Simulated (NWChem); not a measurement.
Species: C₂H₅FOSi; SMILES O=C[C@H](F)[SiH3]

```xyz
10

O      0.8123     1.9885    -0.0389
C     -0.2010     1.3851     0.1877
C     -0.5136     0.0285    -0.3818
F     -1.7397    -0.3977     0.0856
Si     0.8266    -1.2780     0.0589
H     -1.0074     1.7782     0.8617
H     -0.5582     0.1235    -1.4839
H      0.3489    -2.5959    -0.4469
H      0.9783    -1.3235     1.5413
H      2.1116    -0.8996    -0.5911
```
Atoms are numbered in this order, from 1.

Computed with NWChem. Pople sets run with spherical d functions. Coordinates come from a PBE0/def2-SVP optimisation.

Q: Order these by “dipole (D)”, lowest first: PBE/6-31+G*; PBE/STO-3G; PBE/6-31G*.

A: PBE/STO-3G (1.07), PBE/6-31G* (1.21), PBE/6-31+G* (1.32)
